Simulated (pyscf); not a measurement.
PySCF, gas phase, ωB97X-D3(BJ)/def2-SVP geometries.

Question: HO–SiH₂–O–AsH₂ (SMILES O[SiH2]O[AsH2]) + H₂ (SMILES [H][H]) -> H₃Si–O–AsH₂ (SMILES [SiH3]O[AsH2]) + H₂O (SMILES O)
Surface: singlet. Broken: O–Si, H–H. Formed: H–Si, H–O. Give ΔE‡ and ΔE from ωB97M-D3(BJ)/def2-TZVP, relative to the separated reactants.

Answer: ΔE‡ = 2.33 eV, ΔE = +0.90 eV. Zero-point energy shifts the barrier by +0.12 eV. It is a four-centre exchange, with an imaginary mode of 1171i cm⁻¹. H₃Si–O–AsH₂ lies 0.46 eV over its isomer HO–SiH₂–AsH₂, and others may lie lower still (electronic energy, ωB97M-D3(BJ)). This is the saddle that the search found; another between the same sides may lie lower. Elements up to Kr have no core potential and no relativistic terms here.
